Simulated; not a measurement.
# Relaxing random alloy of the zinc-blende GaP-InP line, x = 0.375 (64 atoms), part 2 of 2

Aim: bring random alloy of the zinc-blende GaP-InP line, x = 0.375 (64 atoms) to a nearby minimum of the energy and see what moves.

Kohn-Sham DFT, PBE, PAW (set soft_2), plane waves.

The cell: 20 Ga, 32 P and 12 In. The host structure and its lattice constant were typed by rule, without a check against the phase diagram. Only the Γ point is sampled in the main run, in a cell whose shortest periodic width is 11 Å.

So far. Step 3 (Cell and atoms relaxed): The relaxation changed the energy by -57.8 meV/atom, and atoms moved by 0.12 Å r.m.s., 0.23 Å at most. Step 6 (K-mesh 2×2×2): Forces differ from those of the single point at the relaxed geometry by 11 meV/Å r.m.s.; the energy by -68 meV/atom, the pressure by -0.21 GPa and the gap by +0.014 eV. It took 91 s and 8 cycles; the reference's time can't be set against it, since the two runs asked for unlike analyses.

## 7. Functional HSE06

HSE06 mixes in a quarter of exact exchange at short range, which counters self-interaction, at a higher cost.

This step: Kohn-Sham DFT, HSE06, PAW (set soft_2), plane waves.

The input, input.yaml:

```yaml
crystal:
  lattice:
    - [11.35986, -0.00463, 0.00217]
    - [-0.00463, 11.35978, 0.00124]
    - [0.00217, 0.00124, 11.35933]
  atoms:
    [... the 64 atom lines of step 5 ...]
kpoints:
  mp_grid: { grid: [1, 1, 1] }
hamiltonian:
  xc: hse06
scf:
  occupations: { method: fermi_dirac, width: 0.025 }
output:
  forces: true
  stress: true
  populations: true
  dos:
    method: { smearing: { sigma: 0.08 } }
    de: 0.05
    projected: { site_lists: { Ga: [Ga], In: [In], P: [P] } }
  eigenvalues: true
```

Started as:

```bash
$ dft run input.yaml --threads 4 --pin off --max-ram 8192MiB --backend cpu --events-out ev --progress --plain --runs-dir out
```

Elapsed: 3.3 min, on 4 threads of Intel Xeon 6975P-C (Granite Rapids), shared host; peak memory 4.4 GiB; 12 min of CPU time.

The program notes that the exchange threshold is loose for the stress and the SCF threshold is loose for the stress.

Geometry and reference: those of the single point at the relaxed geometry.

Forces differ from those of the single point at the relaxed geometry by 23 meV/Å r.m.s.; the pressure by -1.9 GPa and the gap by +0.90 eV. It took 3.3 min and 24 cycles; the reference's time can't be set against it, since the two runs asked for unlike analyses.

Read from the output:

| Property | Result |
| --- | --- |
| free energy | -167109.0783 eV |
| free energy per atom | -2611.0793 eV/atom |
| SCF cycles | 24 |
| pressure | -1.878 GPa |
| r.m.s. force component | 0.02273 eV/Å |
| longest force | 0.07144 eV/Å |
| Fermi energy | 7.152 eV |
| gap (highest filled to lowest empty level) | 1.854 eV |
| spilling of the projection | 0.00258 |

Length of the force by element:

| element | coordination | atoms | mean length of the force (eV/Å) | spread | least | most |
| --- | --- | --- | --- | --- | --- | --- |
| Ga | all | 20 | 0.0118 | 0.0035 | 0.0053 | 0.019 |
| In | all | 12 | 0.0157 | 0.0019 | 0.012 | 0.0181 |
| P | all | 32 | 0.0518 | 0.0152 | 0.007 | 0.0714 |

Löwdin charges by element (they lack the spilled electrons, 0.023 e an atom on average):

```
element  coordination  atoms  mean charge (e)  spread   least     most
     Ga           all     20            0.126  0.0045   0.112    0.131
     In           all     12            0.361  0.0073   0.350    0.371
      P           all     32           -0.168  0.0512  -0.258  -0.0793
```

Charge against the make-up of the first shell:

```csv
Ga neighbours of P,atoms,mean charge (e)
1,5,-0.257
2,9,-0.197
3,15,-0.138
4,3,-0.08
```

Density of states as counts of states in windows of 1 eV (from the Fermi level), total and the larger projections:

| from (eV) | to (eV) | total | P p | Ga p | In p | Ga s | In s | P s |
| --- | --- | --- | --- | --- | --- | --- | --- | --- |
| -14 | -13 | 7.5 | 0.3 | 0.9 | 0.6 | 1.6 | 0.3 | 3.6 |
| -13 | -12 | 30.6 | 1.0 | 4.8 | 2.4 | 3.8 | 1.5 | 16.2 |
| -12 | -11 | 23.7 | 0.2 | 4.4 | 2.3 | 0.3 | 0.7 | 15.1 |
| -11 | -10 | 0.7 | 0.0 | 0.1 | 0.1 | 0.0 | 0.0 | 0.5 |
| -10 | -9 | 0.0 | 0.0 | 0.0 | 0.0 | 0.0 | 0.0 | 0.0 |
| -9 | -8 | 0.1 | 0.0 | 0.0 | 0.0 | 0.0 | 0.0 | 0.0 |
| -8 | -7 | 23.6 | 11.0 | 1.1 | 0.6 | 7.6 | 2.7 | 0.3 |
| -7 | -6 | 25.8 | 11.8 | 1.9 | 0.8 | 4.5 | 4.0 | 2.6 |
| -6 | -5 | 0.6 | 0.3 | 0.0 | 0.0 | 0.0 | 0.2 | 0.1 |
| -5 | -4 | 57.0 | 33.5 | 11.1 | 4.9 | 2.4 | 2.1 | 2.5 |
| -4 | -3 | 15.0 | 9.9 | 2.7 | 2.1 | 0.1 | 0.1 | 0.0 |
| -3 | -2 | 49.0 | 36.2 | 8.2 | 3.9 | 0.0 | 0.0 | 0.0 |
| -2 | -1 | 15.9 | 12.5 | 1.1 | 2.1 | 0.0 | 0.0 | 0.0 |
| -1 | 0 | 5.1 | 4.5 | 0.2 | 0.3 | 0.0 | 0.0 | 0.0 |
| 0 | 1 | 1.8 | 0.0 | 0.0 | 0.0 | 0.7 | 0.3 | 0.7 |
| 1 | 2 | 20.7 | 3.2 | 3.9 | 2.1 | 3.3 | 2.0 | 3.8 |
| 2 | 3 | 25.4 | 4.9 | 6.1 | 3.8 | 3.7 | 2.3 | 2.3 |
| 3 | 4 | 28.0 | 5.7 | 6.0 | 4.8 | 1.9 | 2.4 | 3.4 |
| 4 | 5 | 40.7 | 12.8 | 9.0 | 6.1 | 2.9 | 1.9 | 0.2 |

Between -19 and -14 eV lie 321 more states.

The levels nearest the highest filled one (over half full), pooled over k-points and spins:

```
level less the highest filled one (eV)  occupation
                                -0.883           2
                                -0.879           2
                                -0.863           2
                               -0.0274           2
                                 -0.02           2
                                     0           2
                                  1.85           0
                                  2.12           0
                                  2.14           0
                                  2.17           0
                                  2.33           0
                                  2.34           0
```

## 8. Functional r2SCAN (500 eV)

The meta-GGA r2SCAN uses the kinetic energy density as well as the density and its gradient. Besides, the cutoff goes from 420 to 500 eV.

This step: Kohn-Sham DFT, r2SCAN, PAW (set soft_2), plane waves.

input.yaml, as its differences from that of step 7:

```diff
@@ -10,3 +10,3 @@
 hamiltonian:
-  xc: hse06
+  xc: r2scan
 scf:
```

Run time: 27 s. Hardware: 4 threads; peak memory 4.3 GiB; 1.7 min of CPU time.

Geometry and reference: those of the single point at the relaxed geometry.

Forces differ from those of the single point at the relaxed geometry by 13 meV/Å r.m.s.; the pressure by -2.1 GPa and the gap by +0.46 eV. It took 27 s and 9 cycles; the reference's time can't be set against it, since the two runs asked for unlike analyses.

## 9. Functional PBEsol

PBEsol restores the gradient expansion of exchange for slowly varying densities and usually gives shorter bonds in solids than PBE.

This step: Kohn-Sham DFT, PBEsol, PAW (set soft_2), plane waves.

input.yaml, as its differences from that of step 8:

```diff
@@ -10,3 +10,3 @@
 hamiltonian:
-  xc: r2scan
+  xc: pbesol
 scf:
```

Wall time 10 s (4 threads); peak memory 1.9 GiB; 37 s of CPU time.

Geometry and reference: those of the single point at the relaxed geometry.

Forces differ from those of the single point at the relaxed geometry by 7.4 meV/Å r.m.s.; the pressure by -2.7 GPa and the gap by -0.085 eV.

## 10. All settings compared

Differences are against the single point at the relaxed geometry (Kohn-Sham DFT, PBE, PAW (set soft_2), plane waves), whose r.m.s. force component is 0.00186 eV/Å. Energies are set beside the reference only for runs with its functional, potentials and electron count. Times are for 4 threads of Intel Xeon 6975P-C (Granite Rapids), shared host. The reference's time includes grids, which some other runs skip.

```
                       run  Δ force, r.m.s. (meV/Å)  Δ energy (meV/atom)  Δ pressure (GPa)  Δ gap (eV)  cycles     time  host memory (GiB)
                 reference                        -                    -                 -           -       8     10 s                1.9
              k-mesh 2×2×2                     11.0                -67.5            -0.207      0.0142       8     91 s                6.3
          functional HSE06                     23.5                    -             -1.88       0.904      24  3.3 min                4.4
functional r2SCAN (500 eV)                     12.8                    -             -2.10       0.461       9     27 s                4.3
         functional PBEsol                     7.36                    -             -2.73     -0.0852       8     10 s                1.9
```

## 11. Results

```yaml
energy_change_in_the_relaxation: -57.79 meV/atom
r_m_s_displacement: 0.116 Å
largest_displacement: 0.225 Å
free_energy_per_atom: -2609.9011 eV/atom
density: 4.263 g/cm³
pressure: 0.0008463 GPa
r_m_s_force_component: 0.00186 eV/Å
spacing_of_highest_filled_and_lowest_empty_level: 0.9499 eV
wall_time_of_the_7_dft_runs: 6.2 min
```

Relaxation lowers the energy by 57.8 meV/atom and moves atoms by 0.12 Å r.m.s.; the r.m.s. force component goes from 0.66 to 0.0019 eV/Å. Displacements are taken in the final cell, so they leave out its strain. By the final cutoffs no bond was broken or made. The cell grew by 0.1 % in volume. From the first step to the last the energy fell by 3.699 eV, across changes of basis, and the largest move was 0.23 Å (P24). The P-In bonds change most in mean length: from 2.457 Å (spread 0.030) to 2.555 Å (spread 0.013). Counting bonds as in the table, all Ga atoms have 4, all In atoms have 4 and all P atoms have 4 bonded neighbours. The highest filled and lowest empty levels differ by 0.950 eV (at Γ alone); a semilocal functional tends to put such gaps too low.

Among the changes of functional, dispersion, potentials or spin set against this reference, functional HSE06 moves the forces most, by 23 meV/Å r.m.s. The gap changes by +0.90 eV with HSE06.

[Logs are printed without paths, hosts, clocks, repeated set-up lines and the standing remarks that a program may print on its own settings, such as how far it seeks lower states.]

[Hosts, paths, dates, database ids (printed as entryN), source tags and the programs' standing remarks are cut or masked in the printed files.]
